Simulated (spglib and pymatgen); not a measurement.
**NaVSe$_{2}$: a form to analyse**

A powder of NaVSe₂ is trigonal.

Simulated powder pattern, Cu Kα, λ = 1.54184 Å (kinematic, ideal powder, no thermal factors, no anomalous dispersion; the 18 strongest lines at most, above 1 %, up to 2θ = 90°):

| 2θ (°) | I/Imax (%) |
|---|---|
| 13.08 | 29 |
| 26.33 | 4.5 |
| 28.77 | 18 |
| 32.65 | 100 |
| 41.68 | 14 |
| 45.28 | 30 |
| 48.38 | 35 |
| 50.33 | 5.0 |
| 55.91 | 3.7 |
| 57.35 | 9.2 |
| 59.59 | 17 |
| 64.48 | 4.2 |
| 68.41 | 8.2 |
| 75.56 | 7.3 |
| 78.25 | 3.7 |
| 80.19 | 14 |
| 88.16 | 8.2 |
| 89.08 | 7.3 |

Problem. Index the lines and give the lattice centring and cell parameters.

Solution. Centring R, a = 3.7631 Å, b = 3.7631 Å, c = 20.3116 Å, α = 90.00°, β = 90.00°, γ = 120.00°. Lines: 13.08° (0003), 26.33° (0006), 28.77° (0 1 -1 2), 32.65° (1 0 -1 4), 41.68° (1 0 -1 7), 45.28° (0 1 -1 8), 48.38° (1 1 -2 0), 50.33° (1 1 -2 3), 55.91° (1 1 -2 6), 57.35° (0 1 -1 11), 59.59° (0 2 -2 4), 64.48° (1 1 -2 9), 68.41° (2 0 -2 8), 75.56° (1 1 -2 12), 78.25° (2 0 -2 11), 80.19° (2 1 -3 4), 88.16° (1 2 -3 8), 89.08° (1 1 -2 15). The structure behind the pattern has space group R-3m, hexagonal axes (No. 166); the lines alone need not fix it.

Coordinates from mp-3567 of the Materials Project (computed, not measured). Analysis: spglib and pymatgen, 0.01 Å.
